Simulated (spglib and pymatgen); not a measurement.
Sr2PrGaCu2O7 in Ima2

```cif
data_Cu8Ga4O28Pr4Sr8
_chemical_formula_sum 'Sr8 Pr4 Ga4 Cu8 O28'
_space_group_name_H-M_alt 'Ima2'
_space_group_IT_number 46
_space_group_name_Hall 'I 2 -2a'
_cell_length_a 23.14602
_cell_length_b 5.54133
_cell_length_c 5.42792
_cell_angle_alpha 90.000
_cell_angle_beta 90.000
_cell_angle_gamma 90.000
loop_
_atom_site_label
_atom_site_type_symbol
_atom_site_symmetry_multiplicity
_atom_site_Wyckoff_symbol
_atom_site_fract_x
_atom_site_fract_y
_atom_site_fract_z
_atom_site_occupancy
Sr1 Sr 8 c 0.15270 0.48300 0.00090 1
Pr1 Pr 4 a 0.00000 0.00000 0.49880 1
Ga1 Ga 4 b 0.75000 0.07000 0.03580 1
Cu1 Cu 8 c 0.07660 0.50090 0.49810 1
O1 O 4 b 0.75000 0.12270 0.38230 1
O2 O 8 c 0.06920 0.75020 0.24810 1
O3 O 8 c 0.06680 0.24840 0.24920 1
O4 O 8 c 0.17720 0.45430 0.47170 1
```

Decompose the zone-centre vibrations into irreducible representations and say which are IR or Raman active.

Point group mm2, 26 atoms in the primitive cell, 78 modes. Γ = 20A1 + 18A2 + 19B1 + 21B2. Acoustic: A1 + B1 + B2. IR active: 19A1 + 18B1 + 20B2. Raman active: 19A1 + 18A2 + 18B1 + 20B2. Silent: none. (Labels as in phonopy's character tables, standard setting.)…

The structure is the DFT-relaxed one (GGA, GGA+U or r2SCAN) of Materials Project entry mp-541331. (spglib and pymatgen; tolerance 0.01 Å.)
